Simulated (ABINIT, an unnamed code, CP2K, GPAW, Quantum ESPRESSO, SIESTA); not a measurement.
One structure in several programs: Al5CuMo2 (P1, 8 atoms in the cell)

Self-consistent single point.

```yaml
crystal:
  lattice:
    - [3.76951, 0.00000, 0.00000]
    - [0.00000, 3.76951, 0.00000]
    - [0.00000, 0.00000, 8.26475]
  atoms:
    - { symbol: Al, position: [0.99873, 0.49278, 0.26352] }
    - { symbol: Al, position: [0.99898, 0.50284, 0.73867] }
    - { symbol: Al, position: [0.49827, 0.99795, 0.26374] }
    - { symbol: Al, position: [0.49575, 0.00165, 0.73419] }
    - { symbol: Al, position: [0.49886, 0.48993, 0.99849] }
    - { symbol: Cu, position: [0.00396, 0.00420, 0.50076] }
    - { symbol: Mo, position: [0.00121, 0.00202, 0.99855] }
    - { symbol: Mo, position: [0.50424, 0.50864, 0.50208] }
```

All programs got the same cell, k-point mesh and kind of occupations (in the unnamed code's words: kpoints.mp_grid.grid = 5 5 3; scf.occupations.method = fermi_dirac; scf.occupations.width = 0.0073 Ry); potentials, basis and cutoffs are each program's usual ones.

```json
[
 {"code": "ABINIT", "model": "PBEsol, PAW (JTH v2.0 PBE PAW, files made for PBE)", "pressure (GPa)": "-2.28", "largest force (eV/Å)": "0.515", "cutoff": "60 Ry"},
 {"code": "Quantum ESPRESSO", "model": "PBEsol, GBRV 1.5 ultrasoft (PBESOL) pseudopotentials", "pressure (GPa)": "-2.98", "largest force (eV/Å)": "0.511", "cutoff": "50 Ry"},
 {"code": "CP2K", "model": "PBEsol, GPW, DZVP-MOLOPT-SR-GTH basis, GTH-PBE potentials (GTH_POTENTIALS)", "pressure (GPa)": "-1.14", "largest force (eV/Å)": "0.524", "cutoff": "grid 600 Ry"},
 {"code": "SIESTA", "model": "GGA PBEsol, numerical atomic orbitals TZP, PseudoDojo PBEsol standard norm-conserving potentials (rewritten from UPF to PSML)", "pressure (GPa)": "-3.49", "largest force (eV/Å)": "0.516", "cutoff": "grid 300 Ry"},
 {"code": "unnamed code", "model": "PBEsol, PAW files made with PBE", "pressure (GPa)": "-2.69", "largest force (eV/Å)": "0.511", "cutoff": "30.9 Ry"},
 {"code": "GPAW", "model": "PBEsol, GPAW PAW datasets PBEsol (made by gpaw-setup)", "pressure (GPa)": "-2.25", "largest force (eV/Å)": "0.514", "cutoff": "800 eV"}
]
```

Size of the force on each atom (eV/Å): Sizes of forces hide their directions.

| code | Al1 | Al2 | Al3 | Al4 | Al5 | Cu6 | Mo7 | Mo8 |
|---|---|---|---|---|---|---|---|---|
| ABINIT | 0.216 | 0.020 | 0.096 | 0.288 | 0.373 | 0.066 | 0.371 | 0.515 |
| Quantum ESPRESSO | 0.213 | 0.017 | 0.097 | 0.288 | 0.367 | 0.067 | 0.366 | 0.511 |
| CP2K | 0.218 | 0.013 | 0.106 | 0.303 | 0.377 | 0.087 | 0.378 | 0.524 |
| SIESTA | 0.219 | 0.053 | 0.074 | 0.264 | 0.383 | 0.074 | 0.376 | 0.516 |
| unnamed code | 0.211 | 0.026 | 0.088 | 0.277 | 0.367 | 0.067 | 0.365 | 0.511 |
| GPAW | 0.217 | 0.014 | 0.104 | 0.295 | 0.369 | 0.068 | 0.368 | 0.514 |

The spread over the programs that give each value: pressure within 2.35 GPa; largest force within 0.013 eV/Å.

The starting cell comes from a database of computed structures (which also holds hypothetical and non-ambient phases and stackings), without a prior relaxation at this level. Its atoms were displaced at random from the sites of space group no. 123. On the unnamed code's run: Spin polarisation is off. Without a gap this mesh is coarse (it stands for a supercell whose shortest vector is 19 Å).

Task: Why do the programs differ, and what cannot be compared?

Result: Differences of this kind can come from the potentials, where these differ, and from what each basis and cutoff leave unconverged. The valence holds different numbers of electrons (ABINIT 62, Quantum ESPRESSO 62, CP2K 54, SIESTA 62, the unnamed code 62, GPAW 54). The zero of total energies and Fermi levels follows the potentials and each program's conventions, so they are not compared here. CP2K and SIESTA use small atom-centred bases, whose incompleteness enters pressures, forces and empty levels differently from a plane-wave cutoff. The unnamed code's pressure is given at a fixed set of plane waves, as the other plane-wave codes print theirs; with its correction for the finite basis it is -2.66 GPa. The unnamed code's smearing width was typed in Ry to four decimals, so it matches the others to a few per cent. In the pressure, CP2K (by 1.34) and SIESTA (by 1.01) lie more than 1 GPa from the median of the plane-wave programs.

The shared mesh is coarse (it stands for a supercell whose shortest vector is 19 Å), so the values are not converged in it.

Left out of this page: FLEUR (stopped by limits of time or memory).

Keys are those of the unnamed code.
